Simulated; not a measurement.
A set of related cells and their density of states at the Fermi level.

Cell A: W (bcc, Im-3m), 1 atom in the cell; spin state with PBE: run without spin, k-point mesh 26×26×26 on the run's own vectors.
Space group Im-3m (No. 229); a = b = c = 3.184 Å, α = β = γ = 90.00°

```
atom  site  symmetry       x       y       z
----  ----  --------  ------  ------  ------
W       2a      m-3m  0.0000  0.0000  0.0000
```
(The calculation used a cell of 1 atom; values per cell refer to that cell.)

Cell B: W (Pm-3n), 8 atoms in the cell, the relaxed perfect crystal repeated, atoms not moved again; this is a structure built by hand that this text hasn't matched to a measured one; spin state with PBE: run without spin, k-point mesh 9×9×9 on the run's own vectors.

All numbers come from an electronic-structure code, plane waves with PAW, the program's default PAW set, cutoff 500 eV. The structures are at rest with PBE; other levels are single points on them. Neutral cells; Fermi-Dirac smearing of at most 0.10 eV in the solids, energies taken to zero width. The lattices are those relaxed with PBE, so at other levels the solids can be strained. Cells are local rest points, mostly with their start's symmetry. The runs are scalar-relativistic, without spin-orbit coupling. A dispersion term ran beside these levels; it doesn't touch the electrons. Both spins, broadened by a Gaussian of 0.2 eV on the run's mesh.

**Question.** Predict the density of states at the Fermi level (states/eV per atom) of each cell with r2SCAN.

**Answer.** 
```csv
cell,r2SCAN
A,0.41
B,0.35
```

With r2SCAN the value of A exceeds that of B by 0.06 states/eV per atom.
